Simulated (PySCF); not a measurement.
Gas-phase reaction: SiF₂ + Cl₂ = SiCl₂F₂

Energies from PySCF, thermal terms from the rigid-rotor harmonic-oscillator model, ideal gas at 1 bar. † marks an energy on the PBE0/def2-TZVP geometry and frequencies; other levels use their own. MP2 freezes the core. 6-31G* has spherical d functions here. All species are closed-shell singlets. MP2 isn't extrapolated to the basis-set limit.

| level | ΔH°(298 K), kJ |
|---|---|
| HF/6-31G* | (withheld) |
| MP2/def2-SVP† | -530 |
| PBE0/def2-QZVP† | -495 |
| PBE0/def2-SVP† | -510 |
| ωB97M-V/def2-TZVP† | (withheld) |

Task: Fill in the missing entries.

Result: 
- HF/6-31G*, ΔH°(298 K), kJ: -521
- ωB97M-V/def2-TZVP†, ΔH°(298 K), kJ: -492
